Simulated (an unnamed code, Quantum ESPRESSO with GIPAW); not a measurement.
# Geometry and NMR shieldings of Mg2H2O3

Shieldings are sensitive to bond lengths. How much do they change when the atoms of Mg2H2O3 are relaxed?

The geometry is computed with Quantum ESPRESSO with GIPAW 8.0dev (patched build); DFT, PBEsol, plane-wave PAW (pslibrary 1.0.0 recipes), relaxation.

### Step 1. Starting point

The structure is trigonal, space group P-3m1 (No. 164). The conventional cell has a = 3.085 Å, b = 3.085 Å, c = 7.710 Å, α = 90.00°, β = 90.00°, γ = 120.00°. Nearest to Mg lie 6 O at 2.10 to 2.17 Å. Nearest to O lie 6 Mg at 2.17 Å. Nearest to O lie 1 H at 0.99 Å and 3 Mg at 2.10 Å. H has 1 O at 0.99 Å nearest. Farther neighbours and most contacts between anions are not listed.

### Step 2. Relaxing the atoms

The atoms that the input leaves free are moved downhill until their forces fall under the threshold; the cell stays fixed.

Input file relax.in:

```
&control
  calculation = 'relax'
  prefix = 'x'
  outdir = './tmp/'
  pseudo_dir = './'
  nstep = 50
  forc_conv_thr = 6.0d-04
  etot_conv_thr = 1.0d-05
/
&system
  ibrav = 0
  nat = 7
  ntyp = 3
  ecutwfc = 55
  ecutrho = 390
  nbnd = 20
/
&electrons
  conv_thr = 1.0d-08
  mixing_beta = 0.7
  electron_maxstep = 100
/
&ions
/
ATOMIC_SPECIES
  Mg 24.305 Mg.pbesol-spnl-kjpaw_psl.1.0.0-gipaw.UPF
  O 15.999 O.pbesol-n-kjpaw_psl.1.0.0-gipaw.UPF
  H 1.008 H.pbesol-kjpaw_psl.1.0.0-gipaw.UPF
CELL_PARAMETERS angstrom
  3.08500000 0.00000000 0.00000000
  -1.54250000 2.67168837 0.00000000
  0.00000000 0.00000000 7.71000000
ATOMIC_POSITIONS crystal
  Mg 0.33333333 0.66666667 0.16010000
  Mg 0.66666667 0.33333333 0.83990000
  O 0.00000000 0.00000000 0.00000000
  O 0.66666667 0.33333333 0.30510000
  O 0.33333333 0.66666667 0.69490000
  H 0.66666667 0.33333333 0.43340000
  H 0.33333333 0.66666667 0.56660000
K_POINTS automatic
  6 6 2 0 0 0
```

Run with:

```sh
mpirun -np 4 pw.x -nk 4 -in relax.in > relax.out
```

Log:

```text
using ibrav=0 with symmetry is DISCOURAGED, use correct ibrav instead

     bravais-lattice index     =            0
     lattice parameter (alat)  =       5.8298  a.u.
     unit-cell volume          =     428.8367 (a.u.)^3
     number of atoms/cell      =            7
     number of atomic types    =            3
     number of electrons       =        40.00
     number of Kohn-Sham states=           20
     kinetic-energy cutoff     =      55.0000  Ry
     charge density cutoff     =     390.0000  Ry
     scf convergence threshold =      1.0E-08
     mixing beta               =       0.7000
     number of iterations used =            8  plain     mixing
     energy convergence thresh.=      1.0E-05
     force convergence thresh. =      6.0E-04
     Exchange-correlation= SLA-PW-PSX-PSC
                           (   1   4  10   8   0   0   0)
     nstep                     =           50

     celldm(1)=   5.829805  celldm(2)=   0.000000  celldm(3)=   0.000000
     celldm(4)=   0.000000  celldm(5)=   0.000000  celldm(6)=   0.000000

     crystal axes: (cart. coord. in units of alat)
               a(1) = (   1.000000   0.000000   0.000000 )
               a(2) = (  -0.500000   0.866025   0.000000 )
               a(3) = (   0.000000   0.000000   2.499190 )

     reciprocal axes: (cart. coord. in units 2 pi/alat)
               b(1) = (  1.000000  0.577350 -0.000000 )
               b(2) = (  0.000000  1.154701  0.000000 )
               b(3) = (  0.000000 -0.000000  0.400130 )

     PseudoPot. # 1 for Mg read from file:
     ./Mg.pbesol-spnl-kjpaw_psl.1.0.0-gipaw.UPF

     PseudoPot. # 2 for O  read from file:
     ./O.pbesol-n-kjpaw_psl.1.0.0-gipaw.UPF

     PseudoPot. # 3 for H  read from file:
     ./H.pbesol-kjpaw_psl.1.0.0-gipaw.UPF

     atomic species   valence    mass     pseudopotential
     Mg               10.00    24.30500     Mg( 1.00)
     O                 6.00    15.99900     O ( 1.00)
     H                 1.00     1.00800     H ( 1.00)

     12 Sym. Ops., with inversion, found

   Cartesian axes

     site n.     atom                  positions (alat units)
         1        Mg     tau(   1) = (  -0.0000000   0.5773503   0.4001203  )
         2        Mg     tau(   2) = (   0.5000000   0.2886751   2.0990694  )
         3        O      tau(   3) = (   0.0000000   0.0000000   0.0000000  )
         4        O      tau(   4) = (   0.5000000   0.2886751   0.7625028  )
         5        O      tau(   5) = (  -0.0000000   0.5773503   1.7366869  )
         6        H      tau(   6) = (   0.5000000   0.2886751   1.0831488  )
         7        H      tau(   7) = (  -0.0000000   0.5773503   1.4160408  )

     number of k points=    14
                       cart. coord. in units 2pi/alat
        k(    1) = (   0.0000000   0.0000000   0.0000000), wk =   0.0277778
        k(    2) = (   0.0000000   0.0000000  -0.2000649), wk =   0.0277778
        k(    3) = (   0.0000000   0.1924501   0.0000000), wk =   0.1666667
        k(    4) = (   0.0000000   0.1924501  -0.2000649), wk =   0.1666667
        k(    5) = (   0.0000000   0.3849002   0.0000000), wk =   0.1666667
        k(    6) = (   0.0000000   0.3849002  -0.2000649), wk =   0.1666667
        k(    7) = (   0.0000000  -0.5773503   0.0000000), wk =   0.0833333
        k(    8) = (   0.0000000  -0.5773503  -0.2000649), wk =   0.0833333
        k(    9) = (   0.1666667   0.2886751   0.0000000), wk =   0.1666667
        k(   10) = (   0.1666667   0.2886751  -0.2000649), wk =   0.1666667
        k(   11) = (   0.1666667   0.4811252   0.0000000), wk =   0.3333333
        k(   12) = (   0.1666667   0.4811252  -0.2000649), wk =   0.3333333
        k(   13) = (   0.3333333   0.5773503   0.0000000), wk =   0.0555556
        k(   14) = (   0.3333333   0.5773503  -0.2000649), wk =   0.0555556

     Dense  grid:    55867 G-vectors     FFT dimensions: (  40,  40,  96)

     Smooth grid:    23583 G-vectors     FFT dimensions: (  27,  27,  72)

     Check: negative core charge=   -0.000018

     Initial potential from superposition of free atoms

     starting charge      39.9982, renormalised to      40.0000
     Starting wfcs are   24 randomized atomic wfcs

     Self-consistent Calculation

     iteration #  1     ecut=    55.00 Ry     beta= 0.70
     Davidson diagonalization with overlap
     ethr =  1.00E-02,  avg # of iterations =  2.0

     total energy              =    -406.24890200 Ry
     estimated scf accuracy    <       1.81164697 Ry

     iteration #  2     ecut=    55.00 Ry     beta= 0.70
     Davidson diagonalization with overlap
     ethr =  4.53E-03,  avg # of iterations =  5.6

     total energy              =    -407.02340379 Ry
     estimated scf accuracy    <       2.59360975 Ry

     iteration #  3     ecut=    55.00 Ry     beta= 0.70
     Davidson diagonalization with overlap
     ethr =  4.53E-03,  avg # of iterations =  3.2

     total energy              =    -406.97158610 Ry
     estimated scf accuracy    <       0.49748465 Ry

     iteration #  4     ecut=    55.00 Ry     beta= 0.70
     Davidson diagonalization with overlap
     ethr =  1.24E-03,  avg # of iterations =  5.8

     total energy              =    -407.41462389 Ry
     estimated scf accuracy    <       0.42015962 Ry

     iteration #  5     ecut=    55.00 Ry     beta= 0.70
[...]
[one-electron energies left out]

!    total energy              =    -407.43032038 Ry
     total all-electron energy =     -1252.586141 Ry
[...]
The total energy is the sum of the following terms:
     one-electron contribution =    -289.89603694 Ry
     hartree contribution      =     155.85684994 Ry
     xc contribution           =     -58.50155514 Ry
     ewald contribution        =    -158.66143893 Ry
     one-center paw contrib.   =     -56.22813931 Ry

     convergence has been achieved in  11 iterations

     Forces acting on atoms (cartesian axes, Ry/au):

[...]
Total force =     0.007089     Total SCF correction =     0.000034
     Energy error            =      2.9E-04 Ry
     Gradient error          =      3.5E-03 Ry/Bohr

     number of scf cycles    =   8
     number of bfgs steps    =   7

     energy             old  =    -407.4300287173 Ry
     energy             new  =    -407.4303203809 Ry

     CASE: energy            _new < energy            _old

     new trust radius        =       0.0043522159 bohr
     new conv_thr            =       0.0000000006 Ry

ATOMIC_POSITIONS (crystal)
[...]
XML data file
     NEW-OLD atomic charge density approx. for the potential

     Check: negative core charge=   -0.000018

     Self-consistent Calculation

[...]
Threshold (ethr) on eigenvalues was too large:
     Diagonalizing with lowered threshold

[...]
End of self-consistent calculation
     [one-electron energies left out]

!    total energy              =    -407.43034578 Ry
     total all-electron energy =     -1252.586166 Ry
[...]
The total energy is the sum of the following terms:
     one-electron contribution =    -290.07153466 Ry
     hartree contribution      =     155.93781527 Ry
     xc contribution           =     -58.50221523 Ry
     ewald contribution        =    -158.56633267 Ry
     one-center paw contrib.   =     -56.22807851 Ry

     convergence has been achieved in   7 iterations

     Forces acting on atoms (cartesian axes, Ry/au):

[...]
Total force =     0.002685     Total SCF correction =     0.000035
     Energy error            =      2.5E-05 Ry
     Gradient error          =      1.4E-03 Ry/Bohr

     number of scf cycles    =   9
     number of bfgs steps    =   8

     energy             old  =    -407.4303203809 Ry
     energy             new  =    -407.4303457801 Ry

     CASE: energy            _new < energy            _old

     new trust radius        =       0.0033556702 bohr
     new conv_thr            =       0.0000000002 Ry

ATOMIC_POSITIONS (crystal)
[...]
XML data file
     NEW-OLD atomic charge density approx. for the potential

     Check: negative core charge=   -0.000018

     Self-consistent Calculation

[...]
Threshold (ethr) on eigenvalues was too large:
     Diagonalizing with lowered threshold

[...]
total energy              =    -407.43035099 Ry
[...]
iteration # 15     ecut=    55.00 Ry     beta= 0.70
     Davidson diagonalization with overlap
     ethr =  1.33E-11,  avg # of iterations =  2.0

     total energy              =    -407.43035099 Ry
     estimated scf accuracy    <          7.6E-09 Ry

     iteration # 16     ecut=    55.00 Ry     beta= 0.70
     Davidson diagonalization with overlap
     ethr =  1.33E-11,  avg # of iterations =  1.2

     total energy              =    -407.43035099 Ry
     estimated scf accuracy    <          5.8E-09 Ry

     iteration # 17     ecut=    55.00 Ry     beta= 0.70
     Davidson diagonalization with overlap
     ethr =  1.33E-11,  avg # of iterations =  5.3

     total energy              =    -407.43035099 Ry
     estimated scf accuracy    <          1.3E-09 Ry

     iteration # 18     ecut=    55.00 Ry     beta= 0.70
     Davidson diagonalization with overlap
     ethr =  3.37E-12,  avg # of iterations =  2.1

     total energy              =    -407.43035099 Ry
     estimated scf accuracy    <          1.3E-09 Ry

     iteration # 19     ecut=    55.00 Ry     beta= 0.70
     Davidson diagonalization with overlap
     ethr =  3.14E-12,  avg # of iterations =  4.4

     End of self-consistent calculation
     [one-electron energies left out]

!    total energy              =    -407.43035099 Ry
     total all-electron energy =     -1252.586172 Ry
     estimated scf accuracy    <          6.5E-11 Ry

     The total energy is the sum of the following terms:
     one-electron contribution =    -289.88950671 Ry
     hartree contribution      =     155.84095311 Ry
     xc contribution           =     -58.50146748 Ry
     ewald contribution        =    -158.65230654 Ry
     one-center paw contrib.   =     -56.22802336 Ry

     convergence has been achieved in  19 iterations

     Forces acting on atoms (cartesian axes, Ry/au):

[...]
atom    3 type  2   force =     0.00000000   -0.00000000    0.00000000
     atom    4 type  2   force =    -0.00000000   -0.00000000    0.00006364
     atom    5 type  2   force =     0.00000000   -0.00000000   -0.00006364
     atom    6 type  3   force =     0.00000000    0.00000000    0.00000579
     atom    7 type  3   force =    -0.00000000    0.00000000   -0.00000579

     Total force =     0.000091     Total SCF correction =     0.000025
     SCF correction compared to forces is large: reduce conv_thr to get better values
     Energy error            =      5.2E-06 Ry
     Gradient error          =      6.4E-05 Ry/Bohr

     bfgs converged in  10 scf cycles and   9 bfgs steps
     (criteria: energy <  1.0E-05 Ry, force <  6.0E-04 Ry/Bohr)

     End of BFGS Geometry Optimization

     Final energy             =    -407.4303509879 Ry

     File ./tmp/x.bfgs deleted, as requested
Begin final coordinates

ATOMIC_POSITIONS (crystal)
[...]
O                0.0000000000       -0.0000000000        0.0000000000
O                0.6666666700        0.3333333300        0.2942123619
O                0.3333333300        0.6666666700        0.7057876381
H                0.6666666700        0.3333333300        0.4200935381
H                0.3333333300        0.6666666700        0.5799064619
End final coordinates

     XML data file, charge density, pseudopotentials, collected wavefunctions

   JOB DONE.
```

The job ended after 1.7 min (4 MPI ranks of Arm Neoverse V1, shared host; peak memory 0.37 GiB).

Step by step:

| step | energy less that of the first step (eV) | largest force (eV/Å) |
| --- | --- | --- |
| 1 | 0.0000 | 0.8562 |
| 2 | -0.0226 | 0.7195 |
| 3 | -0.0397 | 0.2785 |
| 4 | -0.0449 | 0.2192 |
| 5 | -0.0504 | 0.2767 |
| 6 | -0.0581 | 0.2953 |
| 7 | -0.0671 | 0.2327 |
| 8 | -0.0711 | 0.0906 |
| 9 | -0.0714 | 0.0369 |
| 10 | -0.0715 | 0.0016 |

The atoms that moved most (Å):

| atom | dx | dy | dz | length |
| --- | --- | --- | --- | --- |
| H6 | 0.000 | 0.000 | -0.103 | 0.103 |
| H7 | 0.000 | 0.000 | 0.103 | 0.103 |
| O5 | 0.000 | 0.000 | 0.084 | 0.084 |
| O4 | 0.000 | 0.000 | -0.084 | 0.084 |
| Mg1 | 0.000 | 0.000 | -0.012 | 0.012 |
| Mg2 | 0.000 | 0.000 | 0.012 | 0.012 |

Final coordinates:

```
Mg O H
1.0
     3.08500    0.00000    0.00000
    -1.54250    2.67169    0.00000
     0.00000    0.00000    7.71000
Mg O H
2 3 2
Direct
  0.33333 0.66667 0.15848
  0.66667 0.33333 0.84152
  0.00000 0.00000 0.00000
  0.66667 0.33333 0.29421
  0.33333 0.66667 0.70579
  0.66667 0.33333 0.42009
  0.33333 0.66667 0.57991
```

The relaxation ends 10 meV an atom lower, with a largest force of 0.0016 eV/Å.

### Step 3. Shieldings on the relaxed structure

The current that a uniform magnetic field induces gives the shielding at each nucleus.

pw.x and gipaw.x (a patched development version of Quantum ESPRESSO), PBEsol, 65 Ry, mesh 7×7×3.

Input file nmr.in:

```
&inputgipaw
  job = 'nmr'
  prefix = 'x'
  tmp_dir = './tmp/'
  restart_mode = 'from_scratch'
  verbosity = 'low'
  q_gipaw = 0.01
  spline_ps = .true.
  conv_threshold = 1.0d-11
  use_nmr_macroscopic_shape = .false.
  pawproj(1) = .true.
  pawproj(2) = .true.
  pawproj(3) = .true.
/
```

Run with:

```sh
mpirun -np 4 gipaw.x -in nmr.in > nmr.out
```

Log:

```text
[banner, memory and clock lines left out]
[a note of our patched build left out]

     Parallelizing q-star over 1 images

     IMPORTANT: XC functional enforced from input :
     Exchange-correlation= PBESOL
                           (   1   4  10   8   0   0   0)
     Any further DFT definition will be discarded
     Please, verify this is what you really want

     Check: negative core charge=   -0.000018
[...]
projs nearly linearly dependent: l=0  n1,n2= 1, 2  s=  0.99970544
[...]
WARNING: some symmetry operations do not permute x, y and z, so the susceptibility and the shape term are
     wrong: all shieldings move alike (in wurtzite BN nosym gave 13 and 6 ppm more at 3 and 6 points an axis).
     Run pw.x with nosym, and raise the mesh until the susceptibility stays

     alpha_pv=    143.6438 eV

     spline_ps is .false., expect some extrapolation errors

     q-space interpolation up to    78.00 Rydberg

     GIPAW job: nmr
     NMR macroscopic correction: no
[...]
Total NMR chemical shifts in ppm: ---------------------------------------
     (adopting the Simpson convention for anisotropy and asymmetry)-----------

     Atom  1  Mg  pos: ( -0.000000  0.577350  0.396080)  Total sigma:         533.84
[...]
Mg      1    anisotropy:     -7.64    eta:    0.0000
[...]
Atom  2  Mg  pos: (  0.500000  0.288675  2.103109)  Total sigma:         533.84
[...]
Atom  3  O   pos: (  0.000000  0.000000  0.000000)  Total sigma:         188.05
[...]
O       3    anisotropy:    -17.77    eta:    0.0000
[...]
Atom  4  O   pos: (  0.500000  0.288675  0.735292)  Total sigma:         232.93
[...]
O       4    anisotropy:     28.88    eta:    0.0000
[...]
Atom  5  O   pos: ( -0.000000  0.577350  1.763897)  Total sigma:         232.93
[...]
Atom  6  H   pos: (  0.500000  0.288675  1.049893)  Total sigma:          21.87
[...]
H       6    anisotropy:     18.43    eta:    0.0000
[...]
Atom  7  H   pos: ( -0.000000  0.577350  1.449296)  Total sigma:          21.87
[...]
```

Run time: 4.8 min. Hardware: 4 MPI ranks; peak memory 0.32 GiB; 19 min of CPU time.

Before and after:

| site | atom no. | mean bond before (Å) | after (Å) | σ_iso before (ppm) | after (ppm) |
| --- | --- | --- | --- | --- | --- |
| Mg | 1 | 2.135 | 2.113 | 536.9 | 533.8 |
| O(1) | 3 | 2.167 | 2.160 | 189.9 | 188.0 |
| O(2) | 4 | 1.824 | 1.792 | 220.5 | 232.9 |
| H | 6 | 0.989 | 0.971 | 20.74 | 21.87 |

### Step 4. Summary of results

| Property | Result |
| --- | --- |
| σ_iso of Mg | 533.8 ppm |
| σ_iso of O(1) | 188.0 ppm |
| σ_iso of O(2) | 232.9 ppm |
| σ_iso of H | 21.87 ppm |

The largest change of shielding is +12.5 ppm, on O(2). The largest move of an atom is 0.103 Å in the cell's frame. Hydrogen's values are less sure: spans of ¹H carry errors of some ppm on PAW files, the bulk susceptibility matters on its narrow scale, and it is treated as a fixed classical nucleus at 0 K. In PBE checks against another PAW code, field gradients made this way came out (cores as stored) 4 to 9 % larger on O (three silicas and corundum) and 6 % smaller on Al (corundum alone). This build of gipaw.x prints that it is not audited and that its numbers are no references by themselves. The session's other runs are not shown; 1 of its 15 runs failed.

[Banner, clock, file and message-heading lines were taken out of the pw.x and gipaw.x logs.]

[Logs are printed without paths, hosts, clocks, repeated set-up lines and the standing remarks that a program may print on its own settings, such as how far it seeks lower states.]

[Hosts, paths, dates, database ids (printed as entryN), source tags and the programs' standing remarks are cut or masked in the printed files.]
